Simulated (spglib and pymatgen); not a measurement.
**YFe2SiC: one structure**

This cell was written in a non-standard basis with a shifted origin.

```
CELL_PARAMETERS angstrom
      0.43767    -8.06936     3.29195
      2.50596     4.63446     1.70836
     -1.25269    12.34923     0.12784
ATOMIC_POSITIONS crystal
  C  0.67479 0.58649 0.64564
  C  0.17479 0.08649 0.64564
  Fe 0.27762 0.18932 0.81119
  Fe 0.90306 0.81476 0.81119
  Fe 0.44652 0.35822 0.48009
  Fe 0.07196 0.98366 0.48009
  Si 0.69383 0.60553 0.91468
  Si 0.65575 0.56745 0.37660
  Y  0.97413 0.88583 0.19498
  Y  0.37545 0.28715 0.09630
```

Task: Determine the space group and list the independent atoms.

Result: Orthorhombic, point group mmm, Pearson symbol oS20; the primitive cell holds 10 atoms. Sites, in one of the equivalent choices of origin:

Space group Cmcm (No. 63); a = 3.753 Å, b = 10.422 Å, c = 6.743 Å, α = 90.00°, β = 90.00°, γ = 90.00°

| atom | site | symmetry | x | y | z |
|---|---|---|---|---|---|
| Y | 4c | m2m | 0.0000 | 0.5493 | 0.2500 |
| Fe | 8f | m.. | 0.0000 | 0.1656 | 0.5627 |
| Si | 4c | m2m | 0.0000 | 0.2690 | 0.2500 |
| C | 4a | 2/m.. | 0.0000 | 0.0000 | 0.0000 |

Coordinates from mp-1206116 of the Materials Project (computed, not measured). Worked out with spglib and pymatgen to 0.01 Å.
